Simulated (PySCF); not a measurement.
Gas-phase reaction: 2 GaCl2 + H2 = 2 GaCl + 2 HCl

Computed with PySCF (xtb for GFN2) and rigid-rotor harmonic-oscillator thermochemistry at 1 bar. † marks an energy on the PBE0/def2-TZVP geometry and frequencies; other levels use their own. MP2 and CCSD(T) freeze the core. 6-31G* has spherical d functions here. Open shells (unrestricted): GaCl2 (multiplicity 2); the rest are closed-shell singlets. GFN2 has no spin-polarisation term. B3LYP is the form with VWN-RPA correlation. Ga: all electrons, no relativistic terms. GaCl2: computed as isolated molecules; such fragments, hydroxides, amides, oligomers or adducts are transient or little studied in the gas. MP2 isn't extrapolated to the basis-set limit; its ΔH°(298 K) is 36.8 kJ in def2-SVP and 23.7 kJ in def2-TZVPP. CCSD(T) isn't extrapolated to the basis-set limit; its ΔH°(298 K) is 1.9 kJ in def2-SVP and -2.4 kJ in def2-TZVPP. The harmonic model lacks anharmonicity and excited electronic states, which grow with temperature; levels with a mode under 35 cm⁻¹ are left out. Soft modes under 120 cm⁻¹ make the harmonic entropy rough for GaCl2.

```json
[
 {"level": "B3LYP/6-31G*", "ΔE electronic, kJ": "-16", "ΔH°(298 K), kJ": "-13", "ΔS°(298 K), J/K": "116", "ΔG°(1800 K), kJ": "-206"},
 {"level": "B3LYP/def2-TZVP†", "ΔE electronic, kJ": "-30", "ΔH°(298 K), kJ": "-26", "ΔS°(298 K), J/K": "118", "ΔG°(1800 K), kJ": "-224"},
 {"level": "CCSD(T)/def2-TZVPP†", "ΔE electronic, kJ": "-6", "ΔH°(298 K), kJ": "-2", "ΔS°(298 K), J/K": "118", "ΔG°(1800 K), kJ": "-200"},
 {"level": "GFN2-xTB", "ΔE electronic, kJ": "35", "ΔH°(298 K), kJ": "38", "ΔS°(298 K), J/K": "106", "ΔG°(1800 K), kJ": "-136"},
 {"level": "M06-2X/def2-TZVP†", "ΔE electronic, kJ": "40", "ΔH°(298 K), kJ": "44", "ΔS°(298 K), J/K": "118", "ΔG°(1800 K), kJ": "-154"},
 {"level": "MP2/def2-TZVPP†", "ΔE electronic, kJ": "20", "ΔH°(298 K), kJ": "24", "ΔS°(298 K), J/K": "118", "ΔG°(1800 K), kJ": "-174"},
 {"level": "PBE/def2-SVP", "ΔE electronic, kJ": "5", "ΔH°(298 K), kJ": "9", "ΔS°(298 K), J/K": "115", "ΔG°(1800 K), kJ": "-182"},
 {"level": "PBE0/def2-QZVP†", "ΔE electronic, kJ": "-1", "ΔH°(298 K), kJ": "3", "ΔS°(298 K), J/K": "118", "ΔG°(1800 K), kJ": "-195"},
 {"level": "PBE0/def2-SVP†", "ΔE electronic, kJ": "14", "ΔH°(298 K), kJ": "17", "ΔS°(298 K), J/K": "118", "ΔG°(1800 K), kJ": "-180"},
 {"level": "r2SCAN/def2-TZVP†", "ΔE electronic, kJ": "39", "ΔH°(298 K), kJ": "43", "ΔS°(298 K), J/K": "118", "ΔG°(1800 K), kJ": "-154"},
 {"level": "ωB97M-V/def2-TZVP†", "ΔE electronic, kJ": "-15", "ΔH°(298 K), kJ": "-11", "ΔS°(298 K), J/K": "118", "ΔG°(1800 K), kJ": "-208"}
]
```
ΔH° is lowest at B3LYP/def2-TZVP† and highest at M06-2X/def2-TZVP†. No reference value is set beside these.
